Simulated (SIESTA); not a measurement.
SIESTA 5.4.2, DFT, PBE, numerical atomic orbitals DZP, PseudoDojo PBE standard norm-conserving (rewritten from UPF to PSML): K2GeSe3, atoms displaced (from the phase in space group 2, mp-9692) (K4Ge2Se6), 12 atoms. Basis and mesh were picked for this test and aren't claimed converged.

```
Item                                                          Value
----------------------------  -------------------------------------
cell                          6.88, 7.43, 8.64 Å; 75.3, 73.2, 66.8°
distance to the nearest atom                         2.28 to 3.33 Å
task                                                            scf
k mesh                                                        4×2×2
PAO.BasisSize                                                   DZP
PAO.EnergyShift                                             0.01 Ry
MeshCutoff                                                   300 Ry
ElectronicTemperature                                         300 K
MaxSCFIterations                                                200
SCF.DM.Tolerance                                             0.0001
Diag.ParallelOverK                                             true
SolutionMethod                                     diagon (default)
Diag.Algorithm                         Divide-and-Conquer (default)
SCF.H.Tolerance                                  0.001 eV (default)
k-points                                                         12
basis orbitals                                                  180
electrons                                                       160
real-space mesh                                            72×72×90
```

Settings of this run: SCF.Mixer.Method = linear, SCF.Mixer.Weight = 0.25, SCF.Mixer.History = 6, SCF.Mix = Hamiltonian, SCF.Mix.First = true; 2 ranks.

| iteration | FreeEng (eV) | dDmax | dHmax (eV) |
|---|---|---|---|
| 1 | -27918.512370 | 0.990662 | 7.250360 |
| 2 | -27921.128931 | 0.087146 | 2.411356 |
| 3 | -27921.362861 | 0.035736 | 1.059042 |
| 4 | -27921.419456 | 0.022887 | 0.704661 |
| 5 | -27921.442202 | 0.014863 | 0.471412 |
| 6 | -27921.452280 | 0.009737 | 0.315256 |
| 7 | -27921.456873 | 0.006415 | 0.211055 |
| 8 | -27921.459000 | 0.004243 | 0.141495 |
| 9 | -27921.459997 | 0.002814 | 0.095462 |
| 10 | -27921.460468 | 0.001870 | 0.067285 |
| 11 | -27921.460694 | 0.001245 | 0.047492 |
| 12 | -27921.460803 | 0.000834 | 0.033566 |
| 13 | -27921.460856 | 0.000559 | 0.023754 |
| 14 | -27921.460882 | 0.000375 | 0.016850 |
| 15 | -27921.460894 | 0.000252 | 0.012102 |
| 16 | -27921.460901 | 0.000169 | 0.008839 |
| 17 | -27921.460904 | 0.000114 | 0.006464 |
| 18 | -27921.460906 | 0.000089 | 0.004732 |
| 19 | -27921.460907 | 0.000072 | 0.003469 |
| 20 | -27921.460907 | 0.000058 | 0.002546 |
| 21 | -27921.460907 | 0.000046 | 0.001871 |
| 22 | -27921.460907 | 0.000036 | 0.001377 |
| 23 | -27921.460907 | 0.000029 | 0.001014 |
| 24 | -27921.460907 | 0.000023 | 0.000747 |

It converged after 24 SCF iterations.

**Question.** Which change of one setting makes this cycle converge in far fewer steps?

**Answer.** This is not unique; one that fits is SCF.Mixer.Method = Broyden (11 SCF iterations), all else kept. The first change moves the result by: energy equal as printed, forces (largest component) 0.099 meV/Å, pressure under 0.001 GPa. Counts are of single runs.
